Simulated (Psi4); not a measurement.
C2H10AlAsO (SMILES [AsH3].[CH3][Al]([CH3])[OH]), singlet, geometry from GFN2-xTB (such geometries of metal compounds can be far from the true shape), atoms displaced at random by about 0.08 Å a coordinate; HF/STO-3G, gradient (Psi4).

Psi4 was given this input:
```
memory 2 GB

molecule mol {
0 1
  Al    0.080169    0.753324    1.223053
  C     2.076888    0.944474    1.012394
  H     2.470100    0.042431    1.323942
  H     2.420190    1.662218    1.698575
  H     2.416296    1.136813    0.090688
  C    -1.008240   -0.634720    2.228094
  H    -1.938995   -1.060093    1.733436
  H    -1.227053   -0.258878    3.132941
  H    -0.333895   -1.449961    2.311960
  O    -0.853535    1.970362    0.278346
  H    -1.483825    2.687710    0.060838
  As   -0.182791   -0.812850   -1.353270
  H    -0.101928   -1.752821   -2.322331
  H     0.240295    0.357649   -2.171874
  H    -1.511130   -0.672290   -1.529427
symmetry c1
no_reorient
no_com
}

set basis sto-3g
set reference rhf

gradient('scf')
print_variables()
```

The log (banner, timings and long lists left out):

```
gradient() will perform analytic gradient computation.

   => Loading Basis Set <=

    Name: STO-3G
    Role: ORBITAL
    Keyword: BASIS

         ---------------------------------------------------------
                                   SCF
               by Justin Turney, Rob Parrish, Andy Simmonett
                          and Daniel G. A. Smith
                              RHF Reference
         ---------------------------------------------------------

  ==> Geometry <==

    Molecular point group: c1
    Full point group: C1

    Geometry (in Angstrom), charge = 0, multiplicity = 1:

       Center              X                  Y                   Z               Mass
    ------------   -----------------  -----------------  -----------------  -----------------
         AL           0.080169000000     0.753324000000     1.223053000000    26.981538530000
         C            2.076888000000     0.944474000000     1.012394000000    12.000000000000
         H            2.470100000000     0.042431000000     1.323942000000     1.007825032230
         H            2.420190000000     1.662218000000     1.698575000000     1.007825032230
         H            2.416296000000     1.136813000000     0.090688000000     1.007825032230
         C           -1.008240000000    -0.634720000000     2.228094000000    12.000000000000
         H           -1.938995000000    -1.060093000000     1.733436000000     1.007825032230
         H           -1.227053000000    -0.258878000000     3.132941000000     1.007825032230
         H           -0.333895000000    -1.449961000000     2.311960000000     1.007825032230
         O           -0.853535000000     1.970362000000     0.278346000000    15.994914619570
         H           -1.483825000000     2.687710000000     0.060838000000     1.007825032230
         AS          -0.182791000000    -0.812850000000    -1.353270000000    74.921594570000
         H           -0.101928000000    -1.752821000000    -2.322331000000     1.007825032230
         H            0.240295000000     0.357649000000    -2.171874000000     1.007825032230
         H           -1.511130000000    -0.672290000000    -1.529427000000     1.007825032230

  Running in c1 symmetry.

  Rotational constants: A =      0.08496  B =      0.03820  C =      0.03611 [cm^-1]
  Rotational constants: A =   2547.05503  B =   1145.11290  C =   1082.66049 [MHz]
  Nuclear repulsion =  409.534559219894732

  Charge       = 0
  Multiplicity = 1
  Electrons    = 76
  Nalpha       = 38
  Nbeta        = 38

  ==> Algorithm <==

  SCF Algorithm Type is DF.
  DIIS enabled.
  MOM disabled.
  Fractional occupation disabled.
  Guess Type is SAD.
  Energy threshold   = 1.00e-08
  Density threshold  = 1.00e-08
  Integral threshold = 1.00e-12

  ==> Primary Basis <==

  Basis Set: STO-3G
    Blend: STO-3G
    Number of shells: 32
    Number of basis functions: 52
    Number of Cartesian functions: 53
    Spherical Harmonics?: true
    Max angular momentum: 2

   => Loading Basis Set <=

    Name: (STO-3G AUX)
    Role: JKFIT
    Keyword: DF_BASIS_SCF

  ==> Integral Setup <==

  SCF_SUBTYPE=INCORE selected. In-core MEM_DF algorithm will be used.
  Using in-core AOs.

  ==> MemDFJK: Density-Fitted J/K Matrices <==

    J tasked:                   Yes
    K tasked:                   Yes
    wK tasked:                   No
    Algorithm:                 Core
    Schwarz Cutoff:           1E-12
    Mask sparsity (%):       6.0651
    Fitting Condition:        1E-10

   => Auxiliary Basis Set <=

  Basis Set: (STO-3G AUX)
    Blend: DEF2-UNIVERSAL-JKFIT
    Number of shells: 233
    Number of basis functions: 801
    Number of Cartesian functions: 997
    Spherical Harmonics?: true
    Max angular momentum: 5

  Minimum eigenvalue in the overlap matrix is 2.0142031830E-01.
  Reciprocal condition number of the overlap matrix is 8.5720410881E-02.
    Using symmetric orthogonalization.

  ==> Pre-Iterations <==

[...]
  @DF-RHF Final Energy: -2602.74229610205748
    Total Energy =                      -2602.7422961020574803
[...]

  ==> Geometry <==

    Molecular point group: c1
    Full point group: C1

    Geometry (in Angstrom), charge = 0, multiplicity = 1:

       Center              X                  Y                   Z               Mass
    ------------   -----------------  -----------------  -----------------  -----------------
         AL           0.080169000000     0.753324000000     1.223053000000    26.981538530000
         C            2.076888000000     0.944474000000     1.012394000000    12.000000000000
         H            2.470100000000     0.042431000000     1.323942000000     1.007825032230
         H            2.420190000000     1.662218000000     1.698575000000     1.007825032230
         H            2.416296000000     1.136813000000     0.090688000000     1.007825032230
         C           -1.008240000000    -0.634720000000     2.228094000000    12.000000000000
         H           -1.938995000000    -1.060093000000     1.733436000000     1.007825032230
         H           -1.227053000000    -0.258878000000     3.132941000000     1.007825032230
         H           -0.333895000000    -1.449961000000     2.311960000000     1.007825032230
         O           -0.853535000000     1.970362000000     0.278346000000    15.994914619570
         H           -1.483825000000     2.687710000000     0.060838000000     1.007825032230
         AS          -0.182791000000    -0.812850000000    -1.353270000000    74.921594570000
         H           -0.101928000000    -1.752821000000    -2.322331000000     1.007825032230
         H            0.240295000000     0.357649000000    -2.171874000000     1.007825032230
         H           -1.511130000000    -0.672290000000    -1.529427000000     1.007825032230

  Nuclear repulsion =  409.534559219894732

  ==> Basis Set <==

  Basis Set: STO-3G
    Blend: STO-3G
    Number of shells: 32
    Number of basis functions: 52
    Number of Cartesian functions: 53
    Spherical Harmonics?: true
    Max angular momentum: 2

  ==> DFJKGrad: Density-Fitted SCF Gradients <==

    Gradient:                    1
    J tasked:                  Yes
    K tasked:                  Yes
    wK tasked:                  No
    Integrals threads:           1
    Schwarz Cutoff:          1E-12
    Fitting Condition:       1E-10

   => Auxiliary Basis Set <=

  Basis Set: (STO-3G AUX)
    Blend: DEF2-UNIVERSAL-JKFIT
    Number of shells: 233
    Number of basis functions: 801
    Number of Cartesian functions: 997
    Spherical Harmonics?: true
    Max angular momentum: 5

  -Total Gradient:
     Atom            X                  Y                   Z
    ------   -----------------  -----------------  -----------------
       1        0.056085772467    -0.045959175390     0.058110087140
       2        0.109971997491     0.011304656808    -0.074218073922
       3       -0.024828110556     0.044360287805    -0.012222616710
       4       -0.013218710735    -0.024788299308    -0.013477282381
       5       -0.023957931613    -0.021822863531     0.080890043717
       6       -0.020273772553    -0.004710865081     0.123163910128
       7       -0.034981924081    -0.027407731732    -0.016617351938
       8        0.023648883310    -0.022299435579    -0.080685997931
       9       -0.008655351062     0.019098596693    -0.013397546733
      10       -0.060893573956     0.065697934347    -0.024469347111
      11       -0.004464676783     0.012451658022    -0.026336425988
      12       -0.059214688956    -0.054483408982    -0.047636668493
      13       -0.014129036818     0.045968201909     0.044444361558
      14        0.006919495492     0.015749430320    -0.004400270379
      15        0.067991628375    -0.013158986295     0.006853179232

  Variable Map:
  ----------------------------------------------------------------------------
[...]
  Array Variable Map:
  ----------------------------------------------------------------------------
[...]
[...]
```
